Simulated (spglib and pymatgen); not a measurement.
# YbI₂ in P-3m1

```cif
data_I2Yb
_chemical_formula_sum 'Yb1 I2'
_space_group_name_H-M_alt 'P-3m1'
_space_group_IT_number 164
_space_group_name_Hall '-P 3 2"'
_cell_length_a 4.49570
_cell_length_b 4.49570
_cell_length_c 7.69703
_cell_angle_alpha 90.000
_cell_angle_beta 90.000
_cell_angle_gamma 120.000
loop_
_atom_site_label
_atom_site_type_symbol
_atom_site_symmetry_multiplicity
_atom_site_Wyckoff_symbol
_atom_site_fract_x
_atom_site_fract_y
_atom_site_fract_z
_atom_site_occupancy
Yb1 Yb 1 a 0.00000 0.00000 0.00000 1
I1 I 2 d 0.66667 0.33333 0.23088 1
```

### Question
What layers does a cut along (001) meet, and what is the surface unit cell?

### Answer
Surface mesh 4.496 Å × 4.496 Å, angle 120.0°, area 17.50 Å². The stacking repeats (up to a lateral shift) every 7.697 Å. Layers (atoms within 0.1 Å grouped), per mesh:

| layer | height (Å) | atoms | gap to next (Å) |
|---|---|---|---|
| 1 | 0.00 | I | 1.78 |
| 2 | 1.78 | Yb | 1.78 |
| 3 | 3.55 | I | 4.14 |

Structure: Materials Project mp-570418, relaxed with DFT. Analysis: spglib and pymatgen, 0.01 Å.
